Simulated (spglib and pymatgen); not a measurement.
Space group Pnma (No. 62); a = 7.2333 Å, b = 4.1449 Å, c = 8.7005 Å, α = 90.00°, β = 90.00°, γ = 90.00°

```json
[
 {"atom": "Nd", "site": "4c", "symmetry": ".m.", "x": "0.0383", "y": "0.2500", "z": "0.3209"},
 {"atom": "Mg", "site": "4c", "symmetry": ".m.", "x": "0.1328", "y": "0.2500", "z": "0.9429"},
 {"atom": "Rh", "site": "4c", "symmetry": ".m.", "x": "0.2481", "y": "0.7500", "z": "0.1266"}
]
```

In the conventional cell, repeated periodically, the Rh atom at (0.2481, 0.7500, 0.1266) of the first cell is removed; no atom relaxes.

### Question
What space group results, and how do the sites split?

### Answer
Monoclinic, point group m (order 2, from 8), Pearson symbol mP11. (No energy is implied.) Sites in one of the equivalent settings:

Space group Pm (No. 6); a = 7.2333 Å, b = 4.1449 Å, c = 8.7005 Å, α = β = γ = 90.00°

| atom | site | symmetry | x | y | z |
|---|---|---|---|---|---|
| Nd | 1a | m | 0.5383 | 0.0000 | 0.1791 |
| Nd | 1b | m | 0.4617 | 0.5000 | 0.8209 |
| Nd | 1b | m | 0.9617 | 0.5000 | 0.6791 |
| Nd | 1a | m | 0.0383 | 0.0000 | 0.3209 |
| Mg | 1a | m | 0.6329 | 0.0000 | 0.5571 |
| Mg | 1b | m | 0.3671 | 0.5000 | 0.4429 |
| Mg | 1b | m | 0.8671 | 0.5000 | 0.0571 |
| Mg | 1a | m | 0.1328 | 0.0000 | 0.9429 |
| Rh | 1a | m | 0.7519 | 0.0000 | 0.8734 |
| Rh | 1b | m | 0.7481 | 0.5000 | 0.3734 |
| Rh | 1a | m | 0.2519 | 0.0000 | 0.6266 |

The structure is the DFT-relaxed one (GGA, GGA+U or r2SCAN) of Materials Project entry mp-1209841. Analysis: spglib and pymatgen, 0.01 Å.
